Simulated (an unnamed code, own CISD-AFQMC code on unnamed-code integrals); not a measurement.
HClGeS, SMILES `[SH][Ge][Cl]` (lower singlet; H–S–Ge–Cl torsion 180°) (charge 0, multiplicity 1). This singlet lies 2.28 eV below the relaxed triplet at the level frozen-core CCSD(T)/cc-pVTZ // B3LYP-D3(BJ)/def2-TZVP (unnamed code).

Cartesian coordinates (Å):
SMILES: [SH][Ge][Cl]
```xyz
4

S     -0.7833    -0.2391     0.8591
Ge     0.4252     0.4845    -0.8999
Cl     2.1677    -0.8351    -0.5475
H     -1.8095     0.5897     0.5883
```
Charge 0, multiplicity 1.

Frozen-core correlation energies in cc-pVDZ at a geometry from B3LYP-D3(BJ)/def2-TZVP, on an HF energy of -2933.02537 Ha (<S^2> = 0.00). Wave-function levels are from the unnamed code, the walk from an own CISD-AFQMC code on the unnamed code integrals (time step 0.005/Ha, trial state from CCSD amplitudes, largest double 0.06).

| level | correlation energy (mHa) |
|---|---|
| MP2 | -357.8 |
| CCSD | -394.4 |
| CCSD(T) | -406.9 |
| CCSDT(Q) | -409.0 |

Q: What correlation energy does phaseless AFQMC give, and where does it lie among these levels?

A: -408.8 ± 0.4 mHa (one standard error). AFQMC minus each level: MP2 -51.0 mHa, CCSD -14.5 mHa, CCSD(T) -1.9 mHa, CCSDT(Q) +0.2 mHa.
